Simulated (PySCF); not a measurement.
Gas-phase reaction: H₃SiOH + 3 O + SiF₂(OH)₂ = 2 SiF(OH)₃

Energies from PySCF (xtb for GFN2), thermal terms from the rigid-rotor harmonic-oscillator model, ideal gas at 1 bar. † marks an energy on the PBE0/def2-TZVP geometry and frequencies; other levels use their own. CCSD(T) freezes the core. 6-31G* has spherical d functions here. Open shells (unrestricted): O (multiplicity 3, electronic degeneracy 9); the rest are closed-shell singlets. GFN2 has no spin-polarisation term. Spin-orbit splitting is ignored; it lowers the true energy and changes the entropy of O. No R ln 2 is added for the mirror-image form of SiF₂(OH)₂, SiF(OH)₃. H₃SiOH, SiF₂(OH)₂, SiF(OH)₃: computed as isolated molecules; such fragments, hydroxides, amides, oligomers or adducts are transient or little studied in the gas. CCSD(T) isn't extrapolated to the basis-set limit; its ΔH°(298 K) is -1586.4 kJ in def2-SVP and -1731.6 kJ in def2-TZVPP. The harmonic model lacks anharmonicity and excited electronic states, which grow with temperature; levels with a mode under 35 cm⁻¹ are left out. Internal rotation in H₃SiOH, SiF₂(OH)₂, SiF(OH)₃ is treated as a harmonic vibration of one conformer, which makes the entropy rough.

```csv
level,"ΔE electronic, kJ","ΔH°(298 K), kJ","ΔS°(298 K), J/K","ΔG°(800 K), kJ"
CCSD(T)/def2-TZVPP†,-1773,-1732,-413,-1401
GFN2-xTB,-2741,-2701,-426,-2360
HF/6-31G*,-1070,-1029,-404,-706
PBE0/def2-TZVP,-1786,-1746,-413,-1415
ωB97M-V/def2-TZVP†,-1825,-1784,-413,-1453
```
ΔH° is lowest at GFN2-xTB and highest at HF/6-31G*. No reference value is set beside these.
